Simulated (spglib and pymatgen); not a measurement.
# BaZnCO3F2: a form to analyse

```cif
data_C2Ba2F4O6Zn2
_chemical_formula_sum 'Ba2 Zn2 C2 O6 F4'
_space_group_name_H-M_alt 'P63/m'
_space_group_IT_number 176
_space_group_name_Hall '-P 6c'
_cell_length_a 4.92015
_cell_length_b 4.92015
_cell_length_c 10.13364
_cell_angle_alpha 90.000
_cell_angle_beta 90.000
_cell_angle_gamma 120.000
loop_
_atom_site_label
_atom_site_type_symbol
_atom_site_symmetry_multiplicity
_atom_site_Wyckoff_symbol
_atom_site_fract_x
_atom_site_fract_y
_atom_site_fract_z
_atom_site_occupancy
Ba1 Ba 2 b 0.00000 0.00000 0.00000 1
Zn1 Zn 2 c 0.33333 0.66667 0.25000 1
C1 C 2 d 0.66667 0.33333 0.25000 1
O1 O 6 h 0.37929 0.27616 0.25000 1
F1 F 4 f 0.33333 0.66667 0.04792 1
```

Q: Which lines does a powder of this crystal give with Cu Kα radiation (λ = 1.54184 Å)?

A: Simulated powder pattern, Cu Kα, λ = 1.54184 Å (kinematic, ideal powder, no thermal factors, no anomalous dispersion; the 30 strongest lines at most, above 1 %, up to 2θ = 90°):

| 2θ (°) | I/Imax (%) | hkl |
|---|---|---|
| 20.85 | 17 | (1 0 -1 0) |
| 22.64 | 13 | (1 0 -1 1) |
| 27.35 | 100 | (1 0 -1 2) |
| 35.43 | 26 | (0004) |
| 36.53 | 52 | (1 1 -2 0) |
| 40.77 | 13 | (1 1 -2 2) |
| 41.47 | 8.9 | (1 0 -1 4) |
| 42.43 | 2.4 | (2 0 -2 0) |
| 43.40 | 9.0 | (2 0 -2 1) |
| 46.23 | 26 | (2 0 -2 2) |
| 49.82 | 3.9 | (1 0 -1 5) |
| 50.66 | 2.1 | (2 0 -2 3) |
| 51.80 | 29 | (1 1 -2 4) |
| 56.43 | 3.1 | (2 0 -2 4) |
| 57.20 | 4.0 | (1 2 -3 0)+(2 1 -3 0) |
| 57.98 | 4.1 | (2 1 -3 1)+(1 2 -3 1) |
| 58.81 | 14 | (1 0 -1 6) |
| 60.30 | 19 | (2 1 -3 2)+(1 2 -3 2) |
| 63.34 | 3.9 | (2 0 -2 5) |
| 65.75 | 10 | (3 0 -3 0) |
| 69.11 | 5.7 | (1 2 -3 4)+(2 1 -3 4) |
| 71.25 | 8.5 | (2 0 -2 6) |
| 75.38 | 2.9 | (2 1 -3 5)+(1 2 -3 5) |
| 76.96 | 11 | (3 0 -3 4) |
| 77.62 | 5.7 | (2 2 -4 0) |
| 78.83 | 2.1 | (1 0 -1 8) |
| 82.82 | 9.5 | (2 1 -3 6)+(1 2 -3 6) |
| 84.11 | 8.6 | (3 1 -4 2)+(1 3 -4 2) |
| 86.40 | 4.8 | (1 1 -2 8) |
| 88.33 | 7.2 | (2 2 -4 4) |

Coordinates from mp-11166 of the Materials Project (computed, not measured). By spglib and pymatgen, symprec 0.01 Å.
